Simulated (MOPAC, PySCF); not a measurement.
C5H5NO, SMILES `Oc1ccccn1` (H–O–C–N torsion 0°), neutral singlet in the gas phase. 

Cartesian coordinates (Å):
```xyz
12

O      2.4121    -0.1534    -0.6807
C      1.1288    -0.1165    -0.3069
C      0.4226     1.0920    -0.4104
C     -0.9049     1.0922    -0.0139
C     -1.4834    -0.0874     0.4659
C     -0.6846    -1.2230     0.5228
N      0.5938    -1.2393     0.1451
H      2.7024    -1.0651    -0.5302
H      0.9228     1.9830    -0.7917
H     -1.4926     2.0116    -0.0775
H     -2.5257    -0.1225     0.7864
H     -1.0915    -2.1716     0.8912
```
Charge 0, spin multiplicity 1.

All levels are single points at this geometry (PBE0-D4/def2-SVP); Pople sets use spherical d functions. Orbital energies aren't observables, and empty levels follow the basis.

B3LYP-D3(BJ)/def2-TZVP in PySCF gives gap (eV) = 5.70.

Task: Estimate the gap (eV) from each of these levels: PBE0-D4/def2-TZVP in PySCF; B3LYP/6-311+G** in PySCF; BP86/6-31G* in PySCF; PBE/6-31G* in PySCF; HF/STO-3G in PySCF; AM1 in MOPAC; PM6 in MOPAC; PM7 in MOPAC.

Result: 
```json
[
 {"level": "PBE0-D4/def2-TZVP in PySCF", "gap (eV)": "6.11"},
 {"level": "B3LYP/6-311+G** in PySCF", "gap (eV)": "5.68"},
 {"level": "BP86/6-31G* in PySCF", "gap (eV)": "4.23"},
 {"level": "PBE/6-31G* in PySCF", "gap (eV)": "4.23"},
 {"level": "HF/STO-3G in PySCF", "gap (eV)": "13.79"},
 {"level": "AM1 in MOPAC", "gap (eV)": "9.63"},
 {"level": "PM6 in MOPAC", "gap (eV)": "9.42"},
 {"level": "PM7 in MOPAC", "gap (eV)": "9.45"}
]
```
